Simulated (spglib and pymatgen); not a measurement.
ErGa₂ in P6/mmm

Space group P6/mmm (No. 191); a = b = 4.146 Å, c = 4.064 Å, α = β = 90.00°, γ = 120.00°

```csv
atom,site,symmetry,x,y,z
Er,1a,6/mmm,0.0000,0.0000,0.0000
Ga,2d,-6m2,0.3333,0.6667,0.5000
```

Do the factor-group analysis of the Γ-point phonons.

Point group 6/mmm, 3 atoms in the primitive cell, 9 modes. Γ = B1g + E2g + 2A2u + 2E1u. Acoustic: A2u + E1u. IR active: A2u + E1u. Raman active: E2g. Silent: B1g. (Labels as in phonopy's character tables, standard setting.)

Coordinates from mp-2422 of the Materials Project (computed, not measured). By spglib and pymatgen, symprec 0.01 Å.
